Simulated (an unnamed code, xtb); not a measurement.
One start, two levels: Al(Me)2(OH2), ligands placed rigidly round Al1: trigonal pyramidal.

```xyz
12

Al     0.4612     0.6430     0.8110
C      0.0347     1.2093    -1.1081
H      0.8877     1.1102    -1.7930
H     -0.2252     2.2748    -1.1168
H     -0.8077     0.6919    -1.5852
C     -1.2610    -0.4504     1.0437
H     -1.4018    -1.2648     0.3195
H     -2.1671     0.1686     0.9957
H     -1.2837    -0.9255     2.0294
O      1.6163    -0.9888     0.2472
H      1.7560    -1.3266    -0.6429
H      2.3909    -1.1419     0.7996
```
Charge 0, spin multiplicity 2.

With GFN2-xTB (xtb) the first stationary point (minimum) lies 0.277 eV below the start; the intended bonds are there, in a shape that is pyramidal, angles summing to 298°; point group C1.

Question: What does PBE0/def2-TZVP, unrestricted (unnamed code) give from the same start?

Answer: The same connectivity: the first stationary point (minimum) lies 0.51 eV below the start; the intended bonds are there, in a shape that is pyramidal, angles summing to 315°; point group C1.
Bonds (Å): Al1–C2 1.983, Al1–C6 1.976, Al1–O10 2.079, C2–H3 1.095, C2–H4 1.095, C2–H5 1.098, C6–H7 1.096, C6–H8 1.095, C6–H9 1.094, O10–H11 0.965, O10–H12 0.964; angles (°): C2–Al1–C6 118.4, C2–Al1–O10 95.4, C6–Al1–O10 101.0, Al1–C2–H3 113.9, Al1–C2–H4 110.3, Al1–C2–H5 111.3, H3–C2–H4 106.3, H3–C2–H5 108.0, H4–C2–H5 106.6, Al1–C6–H7 110.9, Al1–C6–H8 110.5, Al1–C6–H9 113.1, H7–C6–H8 107.4, H7–C6–H9 107.9 (the first ones only). GFN2-xTB: This xTB method has no spin polarisation; the multiplicity only sets the occupations.
PBE0: <S²> = 0.75. Bonds are judged by distance (1.2 times the sum of covalent radii, 1.32 for bridging hydrogen, 1.5 where pieces are held stiffly; atoms across a flat four-ring of two O, N, S or halogen bridges, and doubly bridged s-block atoms, are not joined).
